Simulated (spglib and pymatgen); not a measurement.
**Sr₂Bi₂O₅: a form to analyse**

Space group P2₁/m (No. 11); a = 7.406 Å, b = 6.208 Å, c = 7.677 Å, α = γ = 90.00°, β = 104.59°

| atom | site | symmetry | x | y | z |
|---|---|---|---|---|---|
| Sr | 2e | m | 0.3951 | 0.7500 | 0.3507 |
| Sr | 2e | m | 0.6313 | 0.2500 | 0.1576 |
| Bi | 2e | m | 0.1130 | 0.2500 | 0.5363 |
| Bi | 2e | m | 0.1292 | 0.2500 | 0.0240 |
| O | 2e | m | 0.0103 | 0.2500 | 0.2504 |
| O | 4f | 1 | 0.3118 | 0.0095 | 0.5717 |
| O | 4f | 1 | 0.3262 | 0.0094 | 0.0905 |

Q: Which reflections appear in the electron diffraction pattern down [100]?

A: one of each Friedel pair, out to 0.63 1/Å (kinematic intensities, thin crystal, no double diffraction; above 0.5 % of the strongest):

```tsv
hkl	g (1/Å)	d (Å)	I (%)
002	0.269	3.715	37
012	0.314	3.188	54
0 1 -2	0.314	3.188	54
020	0.322	3.104	100
022	0.420	2.382	6.5
0 2 -2	0.420	2.382	6.5
013	0.435	2.300	1.9
0 1 -3	0.435	2.300	1.9
004	0.538	1.857	0.9
032	0.553	1.808	17
0 3 -2	0.553	1.808	17
014	0.562	1.779	2.2
0 1 -4	0.562	1.779	2.2
024	0.627	1.594	5.2
0 2 -4	0.627	1.594	5.2
```

Structure: Materials Project mp-760510, relaxed with DFT. By spglib and pymatgen, symprec 0.01 Å.
